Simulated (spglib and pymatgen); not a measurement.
## Eu3(Ga2Ge3)2: one structure

The cell below is in an arbitrary setting: basis, origin, orientation and order of atoms are not standard.

```xyz
26
Lattice="9.1285 7.5207 2.6971 -6.4582 -13.4157 6.0188 13.9007 -1.3084 8.7845" Properties=species:S:1:pos:R:3 pbc="T T T"
Eu    10.1879    -7.0054    13.0240
Eu     1.1664    -7.0403     5.8485
Eu     6.5901    -8.6361    11.9672
Eu     8.2451   -13.0627    14.4397
Eu     8.3520    -5.5769     9.9613
Eu    11.9498    -3.9461    11.0180
Ga     8.6814     2.0225     5.5340
Ga    -0.2916    -9.9263     7.9041
Ga    16.3167    -1.1891    11.4325
Ga    15.2468    -4.6636    14.4555
Ga     6.6036    -4.7579     7.6488
Ga     3.2931    -7.9186     8.5298
Ga     9.2661    -1.9294     6.6205
Ga     4.9308    -1.3476     6.2966
Ge    12.5794    -1.6561     8.9651
Ge    12.9963    -5.8456    13.9752
Ge     3.6862    -9.4539    10.5578
Ge     4.5781     0.2355     4.2473
Ge    -2.4768   -10.3054     6.5798
Ge    12.4187     2.4895     8.0013
Ge     5.5436    -6.7367     9.0101
Ge    14.5829     3.7309     8.3463
Ge     6.5193     1.9063     3.9347
Ge     7.1160    -0.9685     7.6209
Ge    10.4153    -2.8975     8.6202
Ge    14.8538    -3.1284    12.4274
```

Find the space group, the conventional cell and the occupied Wyckoff positions.

Monoclinic, point group 2/m, Pearson symbol mS52; the primitive cell holds 26 atoms. Sites, in one of the equivalent choices of origin:

Space group C2/m (No. 12); a = 23.848 Å, b = 4.465 Å, c = 10.856 Å, α = 90.00°, β = 91.57°, γ = 90.00°

```tsv
atom	site	symmetry	x	y	z
Eu	4i	m	0.1733	0.0000	0.5439
Eu	4i	m	0.4770	0.0000	0.1684
Eu	4i	m	0.1448	0.5000	0.1004
Ga	4i	m	0.4237	0.0000	0.4168
Ga	4i	m	0.2402	0.0000	0.2575
Ga	4i	m	0.0663	0.0000	0.2741
Ga	4i	m	0.3621	0.5000	0.1218
Ge	4i	m	0.0249	0.0000	0.6029
Ge	4i	m	0.2285	0.0000	0.0211
Ge	4i	m	0.2907	0.0000	0.6436
Ge	4i	m	0.3480	0.0000	0.2366
Ge	4i	m	0.1038	0.5000	0.3625
Ge	4i	m	0.0522	0.0000	0.0345
```

Coordinates from mp-1193402 of the Materials Project (computed, not measured). By spglib and pymatgen, symprec 0.01 Å.
